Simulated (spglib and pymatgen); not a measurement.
## Hf$_{6}$Ga$_{16}$Pd$_{7}$ structure problem

Hf6Ga16Pd7: cubic, a = 12.4617 Å, b = 12.4617 Å, c = 12.4617 Å, α = 90.00°, β = 90.00°, γ = 90.00°.

Task: Compute d for (103) and (133) and their interplanar angle.

Result: d(103) = 3.941 Å, d(133) = 2.859 Å, angle between normals 43.5°; both lie in the zone [-3 0 1].

Task: Compute d for (-1 0 3) and (130) and their interplanar angle.

Result: d(-1 0 3) = 3.941 Å, d(130) = 3.941 Å, angle between normals 95.7°; both lie in the zone [-3 1 -1].

Task: Compute d for (-1 0 2) and (132) and their interplanar angle.

Result: d(-1 0 2) = 5.573 Å, d(132) = 3.331 Å, angle between normals 69.0°; both lie in the zone [-6 4 -3].

Structure: Materials Project mp-1192479, relaxed with DFT. (spglib and pymatgen; tolerance 0.01 Å.)
